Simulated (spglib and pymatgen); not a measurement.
```cif
data_C2O18Sr8Tl4
_chemical_formula_sum 'Sr8 Tl4 C2 O18'
_space_group_name_H-M_alt 'Imm2'
_space_group_IT_number 44
_space_group_name_Hall 'I 2 -2'
_cell_length_a 5.12988
_cell_length_b 19.08620
_cell_length_c 5.08327
_cell_angle_alpha 90.000
_cell_angle_beta 90.000
_cell_angle_gamma 90.000
loop_
_atom_site_label
_atom_site_type_symbol
_atom_site_symmetry_multiplicity
_atom_site_Wyckoff_symbol
_atom_site_fract_x
_atom_site_fract_y
_atom_site_fract_z
_atom_site_occupancy
Sr1 Sr 4 d 0.50000 0.11134 0.01101 1
Sr2 Sr 4 d 0.00000 0.11337 0.52554 1
Tl1 Tl 4 d 0.00000 0.25257 0.01003 1
C1 C 2 a 0.00000 0.00000 0.02170 1
O1 O 4 d 0.00000 0.14145 0.01606 1
O2 O 4 d 0.50000 0.24948 0.00755 1
O3 O 4 d 0.00000 0.36536 0.00938 1
O4 O 4 c 0.21880 0.00000 0.89248 1
O5 O 2 a 0.00000 0.00000 0.27721 1
```

Task: List the strongest reflections for Cu Kα radiation (λ = 1.54184 Å).

Result: Simulated powder pattern, Cu Kα, λ = 1.54184 Å (kinematic, ideal powder, no thermal factors, no anomalous dispersion; the 30 strongest lines at most, above 1 %, up to 2θ = 90°):

```json
[
 {"2θ (°)": "9.27", "d (Å)": "9.543", "I/Imax (%)": "93", "hkl": "(020)"},
 {"2θ (°)": "26.39", "d (Å)": "3.377", "I/Imax (%)": "62", "hkl": "(121)"},
 {"2θ (°)": "28.05", "d (Å)": "3.181", "I/Imax (%)": "19", "hkl": "(060)"},
 {"2θ (°)": "31.06", "d (Å)": "2.879", "I/Imax (%)": "100", "hkl": "(141)"},
 {"2θ (°)": "34.98", "d (Å)": "2.565", "I/Imax (%)": "31", "hkl": "(200)"},
 {"2θ (°)": "35.31", "d (Å)": "2.542", "I/Imax (%)": "30", "hkl": "(002)"},
 {"2θ (°)": "36.27", "d (Å)": "2.477", "I/Imax (%)": "12", "hkl": "(220)"},
 {"2θ (°)": "36.59", "d (Å)": "2.456", "I/Imax (%)": "12", "hkl": "(022)"},
 {"2θ (°)": "37.70", "d (Å)": "2.386", "I/Imax (%)": "24", "hkl": "(080)"},
 {"2θ (°)": "45.42", "d (Å)": "1.997", "I/Imax (%)": "14", "hkl": "(260)"},
 {"2θ (°)": "45.69", "d (Å)": "1.986", "I/Imax (%)": "13", "hkl": "(062)"},
 {"2θ (°)": "50.56", "d (Å)": "1.805", "I/Imax (%)": "21", "hkl": "(202)"},
 {"2θ (°)": "51.52", "d (Å)": "1.774", "I/Imax (%)": "9.2", "hkl": "(222)"},
 {"2θ (°)": "52.37", "d (Å)": "1.747", "I/Imax (%)": "16", "hkl": "(280)"},
 {"2θ (°)": "52.61", "d (Å)": "1.739", "I/Imax (%)": "15", "hkl": "(082)"},
 {"2θ (°)": "54.37", "d (Å)": "1.687", "I/Imax (%)": "21", "hkl": "(1 10 1)"},
 {"2θ (°)": "57.69", "d (Å)": "1.598", "I/Imax (%)": "8.3", "hkl": "(321)"},
 {"2θ (°)": "58.14", "d (Å)": "1.587", "I/Imax (%)": "7.6", "hkl": "(123)"},
 {"2θ (°)": "58.81", "d (Å)": "1.570", "I/Imax (%)": "13", "hkl": "(262)"},
 {"2θ (°)": "60.31", "d (Å)": "1.535", "I/Imax (%)": "16", "hkl": "(341)"},
 {"2θ (°)": "60.75", "d (Å)": "1.525", "I/Imax (%)": "16", "hkl": "(143)"},
 {"2θ (°)": "63.96", "d (Å)": "1.456", "I/Imax (%)": "9.4", "hkl": "(1 12 1)"},
 {"2θ (°)": "64.75", "d (Å)": "1.440", "I/Imax (%)": "16", "hkl": "(282)"},
 {"2θ (°)": "77.22", "d (Å)": "1.235", "I/Imax (%)": "7.8", "hkl": "(3 10 1)"},
 {"2θ (°)": "77.61", "d (Å)": "1.230", "I/Imax (%)": "7.4", "hkl": "(1 10 3)"},
 {"2θ (°)": "82.69", "d (Å)": "1.167", "I/Imax (%)": "7.1", "hkl": "(343)"},
 {"2θ (°)": "84.65", "d (Å)": "1.145", "I/Imax (%)": "4.8", "hkl": "(402)"},
 {"2θ (°)": "85.22", "d (Å)": "1.139", "I/Imax (%)": "5.1", "hkl": "(204)"},
 {"2θ (°)": "85.55", "d (Å)": "1.135", "I/Imax (%)": "4.3", "hkl": "(3 12 1)"},
 {"2θ (°)": "85.93", "d (Å)": "1.131", "I/Imax (%)": "4.4", "hkl": "(1 12 3)"}
]
```

The structure is the DFT-relaxed one (GGA, GGA+U or r2SCAN) of Materials Project entry mp-1218552. Worked out with spglib and pymatgen to 0.01 Å.
